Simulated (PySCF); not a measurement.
Gas-phase reaction: AlH + 4 NH2 → AlH3.NH3 + 3 NH

Energies from PySCF (xtb for GFN2), thermal terms from the rigid-rotor harmonic-oscillator model, ideal gas at 1 bar. † marks an energy on the PBE0/def2-TZVP geometry and frequencies; other levels use their own. MP2 and CCSD(T) freeze the core. Open shells (unrestricted): NH2 (multiplicity 2), NH (multiplicity 3); the rest are closed-shell singlets. GFN2 has no spin-polarisation term. Adducts (AlH3.NH3) have no counterpoise correction, and HF, PBE, BLYP, B3LYP and PBE0 lack dispersion. AlH3.NH3: computed as isolated molecules; such fragments, hydroxides, amides, oligomers or adducts are transient or little studied in the gas. MP2 isn't extrapolated to the basis-set limit. CCSD(T) isn't extrapolated to the basis-set limit.

| level | ΔH°(298 K), kJ |
|---|---|
| CCSD(T)/def2-TZVPP† | 30 |
| GFN2-xTB | 146 |
| M06-2X/def2-TZVP† | 36 |
| MP2/def2-SVP† | (withheld) |
| MP2/def2-TZVPP† | (withheld) |
| PBE0/def2-SVP† | 15 |
| LDA/def2-TZVP† | (withheld) |

Task: Complete the blanks.

Result: 
- MP2/def2-SVP†, ΔH°(298 K), kJ: -29
- MP2/def2-TZVPP†, ΔH°(298 K), kJ: 28
- LDA/def2-TZVP†, ΔH°(298 K), kJ: 84
